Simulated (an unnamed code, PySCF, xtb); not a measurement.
Isomers of C4H8: 1 is C=C(C)C, 2 is C1CCC1; one conformer of each (the lowest of an xTB search), B3LYP-D3(BJ)/def2-TZVP minima.
Isomer 1 (charge 0, multiplicity 1):
```xyz
12

C      0.935    -1.136    -0.481
C      0.131    -0.160    -0.068
C     -1.364    -0.254    -0.175
C      0.660     1.110     0.537
H      0.542    -2.047    -0.915
H      2.012    -1.056    -0.399
H     -1.679    -1.198    -0.618
H     -1.830    -0.163     0.811
H     -1.761     0.564    -0.784
H      0.271     1.247     1.551
H      1.748     1.114     0.583
H      0.335     1.980    -0.042
```
Isomer 2 (charge 0, multiplicity 1):
```xyz
12

C     -1.076    -0.150    -0.069
C      0.179    -0.997    -0.398
C      1.042     0.080     0.306
C     -0.144     1.067     0.161
H     -1.846    -0.063    -0.835
H     -1.546    -0.475     0.860
H      0.372    -1.026    -1.472
H      0.221    -2.015    -0.011
H      1.990     0.354    -0.156
H      1.225    -0.174     1.351
H     -0.364     1.724     1.002
H     -0.051     1.675    -0.740
```

No zero-point or thermal terms.

Rows in 3-21G carry no dispersion term and start afresh at each structure.

Programs: the unnamed code with Gaussian orbitals; PySCF for 3-21G rows; xtb for the GFN methods. Values without a source in brackets are computed.

**Question.** One of these levels gives 0.386 eV for the electronic energy of isomer 2 less that of isomer 1. Which one is it?
(A) GFN2-xTB
(B) B3LYP/3-21G
(C) HF/cc-pVTZ
(D) BLYP/def2-TZVPP

**Answer.** B, B3LYP/3-21G. The others give -0.252 (GFN2-xTB), 0.500 (HF/cc-pVTZ), 0.595 (BLYP/def2-TZVPP)
